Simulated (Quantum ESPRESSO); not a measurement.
A self-consistent single point of Yb (Fm-3m, 1 atom in the cell) with Quantum ESPRESSO.

Method of the run: PBE, SSSP 1.1.2 efficiency (PBE) pseudopotentials (plane waves; Quantum ESPRESSO 7.5).

The change in words: lattice scaled by 0.98; K_POINTS: automatic 8 8 8 0 0 0 → automatic 7 7 7 0 0 0. Reference geometry:
```yaml
crystal:
  lattice:
    - [-2.75370, 0.00000, 2.75370]
    - [0.00000, 2.75370, 2.75370]
    - [-2.75370, 2.75370, 0.00000]
  atoms:
    - { symbol: Yb, position: [0.00000, 0.00000, 0.00000] }
```

Reference input (self-consistent single point, DFT, PBE, plane waves, SSSP 1.1.2 efficiency (PBE) pseudopotentials): ecutwfc = 50 Ry; ecutrho = 400 Ry; occupations = smearing; smearing = fd; degauss = 0.0073499 Ry; potentials = {Yb: Yb.GGA-PBE-paw-v1.0.UPF}; K_POINTS = automatic 8 8 8 0 0 0; conv_thr = 1e-10 Ry. This run's input differs from it in these lines:

```diff
@@ -10,3 +10,3 @@
   ibrav = 2,
-  celldm(1) = 10.40747766,
+  celldm(1) = 10.19932811,
   nat = 1,
@@ -27,3 +27,3 @@
 K_POINTS automatic
-8 8 8  0 0 0
+7 7 7  0 0 0
```

Log, with long lists cut:

```
     Self-consistent Calculation

     iteration #  1     ecut=    50.00 Ry     beta= 0.70

     total energy              =   -1010.69789592 Ry
     estimated scf accuracy    <       0.33209039 Ry

     iteration #  2     ecut=    50.00 Ry     beta= 0.70

     total energy              =   -1006.09515845 Ry
     estimated scf accuracy    <      47.66010917 Ry

     iteration #  3     ecut=    50.00 Ry     beta= 0.70

     total energy              =   -1011.13402130 Ry
     estimated scf accuracy    <       0.19384050 Ry

   [... 25 blocks of this kind left out ...]

     iteration # 29     ecut=    50.00 Ry     beta= 0.70

     total energy              =   -1011.10578107 Ry
     estimated scf accuracy    <       0.00000001 Ry

     iteration # 30     ecut=    50.00 Ry     beta= 0.70
     End of self-consistent calculation

     the Fermi energy is    10.1940 ev

!    total energy              =   -1011.10578107 Ry
     estimated scf accuracy    <          4.1E-11 Ry
     smearing contrib. (-TS)   =      -0.00767504 Ry
     internal energy E=F+TS    =   -1011.09810603 Ry

     convergence has been achieved in  30 iterations

     Forces acting on atoms (cartesian axes, Ry/au):

     atom    1 type  1   force =     0.00000000    0.00000000    0.00000000

     Total force =     0.000000     Total SCF correction =     0.000000

          total   stress  (Ry/bohr**3)                   (kbar)     P=      -23.51
  -0.00015982   0.00000000   0.00000000          -23.51        0.00        0.00
   0.00000000  -0.00015982   0.00000000            0.00      -23.51        0.00
   0.00000000   0.00000000  -0.00015982            0.00        0.00      -23.51

   JOB DONE.
```

The run converged in 30 iterations. Against the reference run the free energy goes down by 36.8 meV/atom and the pressure goes from -2.89 to -2.35 GPa. The full log also holds: “c_bands:  1 eigenvalues not converged”.

The starting cell has typed, rounded lattice constants, without a prior relaxation at this level. Its lattice was rescaled by up to half a per cent. For this run, on top of that: lattice scaled by 0.98. Spin-orbit coupling is off. Spin polarisation is off.

Cost on one core of a shared machine: roughly 2 min.
